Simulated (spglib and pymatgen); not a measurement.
**Zn$_{3}$Rh in I4/mmm**

Space group I4/mmm (No. 139); a = b = 3.6673 Å, c = 8.0409 Å, α = β = γ = 90.00°

| atom | site | symmetry | x | y | z |
|---|---|---|---|---|---|
| Zn | 4d | -4m2 | 0.0000 | 0.5000 | 0.2500 |
| Zn | 2b | 4/mmm | 0.0000 | 0.0000 | 0.5000 |
| Rh | 2a | 4/mmm | 0.0000 | 0.0000 | 0.0000 |

The cell is strained by +2 % along [001]; perpendicular directions and fractional coordinates are kept.

Q: Which space group has the crystal after this change?

A: Tetragonal, point group 4/mmm (order 16, from 16), Pearson symbol tI8. Geometry alone; nothing is said of energy. Sites in one of the equivalent settings:

Space group I4/mmm (No. 139); a = 3.667 Å, b = 3.667 Å, c = 8.202 Å, α = 90.00°, β = 90.00°, γ = 90.00°

```csv
atom,site,symmetry,x,y,z
Zn,4d,-4m2,0.0000,0.5000,0.2500
Zn,2b,4/mmm,0.0000,0.0000,0.5000
Rh,2a,4/mmm,0.0000,0.0000,0.0000
```

The structure is the DFT-relaxed one (GGA, GGA+U or r2SCAN) of Materials Project entry mp-865342. By spglib and pymatgen, symprec 0.01 Å.
